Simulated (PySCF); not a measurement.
Gas-phase reaction: W₂O₆ + N₂ + 4 Cl₂ → 2 WOCl₄ + 2 NO₂

Energies from PySCF (xtb for GFN2), thermal terms from the rigid-rotor harmonic-oscillator model, ideal gas at 1 bar. † marks an energy on the PBE0/def2-TZVP geometry and frequencies; other levels use their own. Open shells (unrestricted): NO₂ (multiplicity 2); the rest are closed-shell singlets. GFN2 has no spin-polarisation term. W: scalar-relativistic def2 core potential, no spin-orbit coupling. W₂O₆: computed as isolated molecules; such fragments, hydroxides, amides, oligomers or adducts are transient or little studied in the gas.

HF/def2-TZVP† gives ΔH°(298 K) = 61 kJ.

Problem. What do M06-2X/def2-TZVP†, PBE0/def2-TZVP, GFN2-xTB give?

Solution. M06-2X/def2-TZVP†: 18 kJ; PBE0/def2-TZVP: -120 kJ; GFN2-xTB: -622 kJ. For scale, ΔH°(298 K) is 61 kJ at this level, -16 kJ at ωB97M-V/def2-TZVP†, and runs from -622 to 61 kJ over the 17 levels computed.
